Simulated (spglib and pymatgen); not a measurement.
An unreduced description of a crystal follows.

```yaml
crystal:
  lattice:
    - [-2.64933, 9.78359, 10.91647]
    - [3.02397, -5.03321, 3.10271]
    - [-0.05725, 0.37676, -5.69942]
  atoms:
    - { symbol: C, position: [0.32081, 0.77305, 0.93032] }
    - { symbol: C, position: [0.56993, 0.77305, 0.91240] }
    - { symbol: C, position: [0.07169, 0.77305, 0.94824] }
    - { symbol: Dy, position: [0.71090, 0.77305, 0.49703] }
    - { symbol: Dy, position: [0.93072, 0.77305, 0.36361] }
    - { symbol: Mo, position: [0.16366, 0.77305, 0.44765] }
    - { symbol: Mo, position: [0.47796, 0.77305, 0.41299] }
```

Task: Reduce this cell to its standard setting and name the space group.

Result: Monoclinic, point group 2/m, Pearson symbol mS14; the primitive cell holds 7 atoms. Sites, in one of the equivalent choices of origin:

Space group C2/m (No. 12); a = 11.738 Å, b = 3.336 Å, c = 5.712 Å, α = γ = 90.00°, β = 112.59°

| atom | site | symmetry | x | y | z |
|---|---|---|---|---|---|
| Dy | 4i | m | 0.3901 | 0.0000 | 0.1766 |
| Mo | 4i | m | 0.1572 | 0.0000 | 0.3255 |
| C | 4i | m | 0.2491 | 0.0000 | 0.7330 |
| C | 2a | 2/m | 0.0000 | 0.0000 | 0.0000 |

Structure: Materials Project mp-1025363, relaxed with DFT. (spglib and pymatgen; tolerance 0.01 Å.)
